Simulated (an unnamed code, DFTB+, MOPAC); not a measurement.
Species: C₂HN₂, charge 1, multiplicity 1. SMILES: [NH+]#CC#N

Atoms: N1, C2, C3, N4, H5. Bonds: N1-C2, N1-H5, C2-C3, C3-N4.

Bond lengths (Å) and angles (degrees) optimised at AM1 with MOPAC; SCC-DFTB with DFTB+; B3LYP/LANL2DZ with the unnamed code; MP2/6-31G* with the unnamed code, each started from the B3LYP-D3(BJ)/def2-TZVP structure (unnamed code) of the last column. A row stands for all coordinates that are equal there. 6-31G* holds six Cartesian d functions. No wavenumbers were computed at SCC-DFTB, B3LYP/LANL2DZ, MP2/6-31G*, so these may be saddle points.

```csv
coordinate,AM1,SCC-DFTB,B3LYP/LANL2DZ,MP2/6-31G*,B3LYP-D3(BJ)/def2-TZVP
N1-C2,1.155,1.153,1.161,1.162,1.138
N1-H5,0.995,1.028,1.018,1.022,1.016
C2-C3,1.378,1.397,1.371,1.373,1.365
C3-N4,1.165,1.153,1.187,1.193,1.156
N1-C2-C3,180.0,180.0,180.0,180.0,180.0
C2-N1-H5,180.0,180.0,180.0,180.0,180.0
```

Mean signed difference of all 4 bond lengths from B3LYP-D3(BJ)/def2-TZVP: AM1 0.005 Å, SCC-DFTB 0.014 Å, B3LYP/LANL2DZ 0.016 Å, MP2/6-31G* 0.019 Å.
